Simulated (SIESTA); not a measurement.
Input and output of a self-consistent single point for BeS (F-43m, 2 atoms in the cell) (SIESTA).

Method of the run: GGA PBEsol, numerical atomic orbitals TZP, PseudoDojo PBEsol standard norm-conserving potentials (rewritten from UPF to PSML) run with SIESTA 5.4.2.

```xyz
2
Lattice="0.0000 2.4350 2.4350 2.4350 0.0000 2.4350 2.4350 2.4350 0.0000" Properties=species:S:1:pos:R:3 pbc="T T T"
Be     0.0000     0.0000     0.0000
S      1.2175     1.2175     1.2175
```

Reference input (self-consistent single point, DFT, GGA PBE, numerical atomic orbitals TZP, PseudoDojo PBE standard norm-conserving potentials (rewritten from UPF to PSML)): XC.functional = GGA; XC.authors = PBE; potentials = PseudoDojo PBE standard; PAO.BasisSize = TZP; PAO.EnergyShift = 0.01 Ry; MeshCutoff = 350 Ry; kgrid.MonkhorstPack = 12 12 12; OccupationFunction = FD; ElectronicTemperature = 20 meV; PAO.Polarization.NonPerturbative = true; MaxSCFIterations = 150; SCF.Mixer.Method = Pulay. This run's input differs from it in these lines:

```diff
@@ -1,2 +1,2 @@
-# files in the folder: Be.psml S.psml (PseudoDojo PBE standard)
+# files in the folder: Be.psml S.psml (PseudoDojo PBEsol standard)
 SystemName  BeS
@@ -23,3 +23,3 @@
 XC.functional                GGA
-XC.authors                   PBE
+XC.authors                   PBEsol
 PAO.BasisSize                TZP
```

Output (repeated stretches shortened):

```
        iscf     Eharris(eV)        E_KS(eV)     FreeEng(eV)     dDmax    Ef(eV) dHmax(eV)
   scf:    1     -672.434073     -678.576542     -678.576542  1.703328 -6.419190  5.014233
   scf:    2     -679.002573     -678.807704     -678.807704  0.210743 -5.788822  3.031282
   scf:    3     -678.945918     -678.889319     -678.889319  0.171995 -6.840973  1.041395
   scf:    4     -678.901268     -678.896195     -678.896195  0.067440 -6.263009  0.101345
   scf:    5     -678.896381     -678.896335     -678.896335  0.010222 -6.306583  0.015584
   scf:    6     -678.896344     -678.896341     -678.896341  0.001399 -6.304776  0.000688
   scf:    7     -678.896341     -678.896341     -678.896341  0.000092 -6.304676  0.000116
SCF Convergence by DM+H criterion
max |DM_out - DM_in|         :     0.0000922796
max |H_out - H_in|      (eV) :     0.0001161937
SCF cycle converged after 7 iterations

Using DM_out to compute the final energy and forces

siesta: E_KS(eV) =             -678.8963

siesta: E_KS - E_eggbox =      -678.8963

siesta: Atomic forces (eV/Ang):
     1    0.000698    0.000698    0.000698
     2   -0.000699   -0.000699   -0.000699
   Tot   -0.000000   -0.000000   -0.000000
   Max    0.000699
   Res    0.000699    sqrt( Sum f_i^2 / 3N )
   Max    0.000699    constrained

Stress tensor Voigt[x,y,z,yz,xz,xy] (kbar):       42.88       42.88       42.88       -0.74       -0.74       -0.74
(Free)E + p*V (eV/cell)     -679.6692
Target enthalpy (eV/cell)     -678.8963

siesta: Program's energy decomposition (eV):
siesta: FreeEng =      -678.896341

   [... lines left out ...]
siesta:     0.026766   -0.000463   -0.000463
siesta:    -0.000463    0.026766   -0.000463
siesta:    -0.000463   -0.000463    0.026766

siesta: Cell volume =         28.875326 Ang**3

siesta: Pressure (static):
siesta:                Solid            Molecule  Units
siesta:          -0.00029152         -0.00029120  Ry/Bohr**3
siesta:          -0.02676629         -0.02673683  eV/Ang**3
siesta:         -42.88432927        -42.83712893  kBar
```

The run converged in 7 iterations. Against the reference run the pressure goes from -2.16 to -4.29 GPa, the largest force stays at 0.001 eV/Å and the gap on the mesh goes from 3.102 to 2.950 eV.

The starting cell has typed, rounded lattice constants, without a prior relaxation at this level. Values carry the incompleteness of an atom-centred basis. With a pressure of about -4 GPa the cell is away from its equilibrium volume at this level.
